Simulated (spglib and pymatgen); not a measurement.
Space group I4/m (No. 87); a = b = 6.0728 Å, c = 8.7063 Å, α = β = γ = 90.00°

```csv
atom,site,symmetry,x,y,z
Ba,4d,-4..,0.0000,0.5000,0.2500
Eu,2a,4/m..,0.0000,0.0000,0.0000
Nb,2b,4/m..,0.0000,0.0000,0.5000
O,8h,m..,0.3090,0.2257,0.0000
O,4e,4..,0.0000,0.0000,0.2667
```

List all atoms of the conventional cell.

20 atoms, in fractional coordinates:

```tsv
atom	x	y	z
Ba	0.0000	0.5000	0.2500
Ba	0.0000	0.5000	0.7500
Ba	0.5000	0.0000	0.2500
Ba	0.5000	0.0000	0.7500
Eu	0.0000	0.0000	0.0000
Eu	0.5000	0.5000	0.5000
Nb	0.0000	0.0000	0.5000
Nb	0.5000	0.5000	0.0000
O	0.1910	0.2743	0.5000
O	0.2257	0.6910	0.0000
O	0.2743	0.8090	0.5000
O	0.3090	0.2257	0.0000
O	0.6910	0.7743	0.0000
O	0.7257	0.1910	0.5000
O	0.7743	0.3090	0.0000
O	0.8090	0.7257	0.5000
O	0.0000	0.0000	0.2667
O	0.0000	0.0000	0.7333
O	0.5000	0.5000	0.2333
O	0.5000	0.5000	0.7667
```

The structure is the DFT-relaxed one (GGA, GGA+U or r2SCAN) of Materials Project entry mp-13323. (spglib and pymatgen; tolerance 0.01 Å.)
